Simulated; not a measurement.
# Cost against accuracy: basis.ecutwfc for HfZr3 (I4/mmm, 4 atoms in the cell)

```
CELL_PARAMETERS angstrom
     -2.22032     2.22032     4.94563
      2.22032    -2.22032     4.94563
      2.22032     2.22032    -4.94563
ATOMIC_POSITIONS crystal
  Zr 0.50000 0.50000 0.00000
  Zr 0.75000 0.25000 0.50000
  Zr 0.25000 0.75000 0.50000
  Hf 0.00000 0.00000 0.00000
```

Method of the run: revPBE, harder PAW files (source: dft) made with PBE (plane waves).

Base settings: basis.ecutwfc = 520 eV; kpoints.mp_grid.grid = 10 10 10; hamiltonian.xc = revpbe; hamiltonian.pseudopotentials = {kind: paw, source: dft}; scf.occupations.method = cold; scf.occupations.width = 0.136 eV.

Misses are taken against the tightest run, 1040 eV, which need not be fully converged itself. The energy is the free energy per atom.

The count of work is k-points × plane waves × bands × iterations; it is no time, and leaves out set-up, grids and terms that scale otherwise. Core times come from one kind of shared machine and are given to one figure; runs under 30 s give none.

The program's pressure holds its estimate of the finite-basis (Pulay) stress, which hides part of the cutoff error; the uncorrected pressure shows it.

The starting cell was generated: these elements placed on a structure prototype, without a prior relaxation; it need not be a known phase or ordering of this composition. Its lattice was rescaled by a random factor within 2.5 % of one. In the base run, with a pressure of about -3 GPa the cell is away from its equilibrium volume at this level. The program's pressure includes its estimate of the finite-basis (Pulay) stress.

The runs (basis.ecutwfc): 210 eV | 260 eV | 310 eV | 365 eV | 415 eV | 470 eV | 520 eV | 600 eV | 675 eV | 780 eV | 910 eV | 1040 eV.

Q: Which is the coarsest setting among those run that, with all tighter ones, holds the energy within 20 meV/atom of the reference, and what does it save?

A: 415 eV, off by 4.1 meV/atom; it needs 0.25 of the reference's count of work.

Q: Which is the coarsest setting among those run that, with all tighter ones, holds the energy within 0.5 meV/atom of the reference, and what does it save?

A: 600 eV, off by 0.37 meV/atom; it needs 0.44 of the reference's count of work and about 0.4 of the reference's time.

Q: What does the step from 210 eV to 470 eV buy?

A: It takes the miss in the energy from 8000 to 0.91 meV/atom, for 3.7 times the count of work.

| basis.ecutwfc | energy less reference (meV/atom) | pressure less reference (GPa) | uncorrected pressure less reference (GPa) | count of work / reference | core time / reference (rough) |
|---|---|---|---|---|---|
| 210 eV | 7967.89 | -2.13 | -276.51 | 0.083 | – |
| 260 eV | 1278.71 | 0.52 | -52.29 | 0.11 | – |
| 310 eV | 205.93 | 0.07 | -10.20 | 0.15 | – |
| 365 eV | 26.29 | 0.02 | -1.56 | 0.21 | – |
| 415 eV | 4.13 | 0.01 | -0.25 | 0.25 | – |
| 470 eV | 0.91 | 0.00 | -0.03 | 0.30 | – |
| 520 eV | 0.54 | 0.00 | 0.00 | 0.35 | – |
| 600 eV | 0.37 | 0.00 | 0.00 | 0.44 | 0.4 |
| 675 eV | 0.22 | 0.00 | 0.00 | 0.52 | 0.5 |
| 780 eV | 0.13 | 0.00 | 0.00 | 0.65 | 0.5 |
| 910 eV | 0.08 | 0.00 | 0.00 | 0.82 | 0.7 |
| 1040 eV | 0.00 | 0.00 | 0.00 | 1.0 | 1 |

Keys are those of the program.
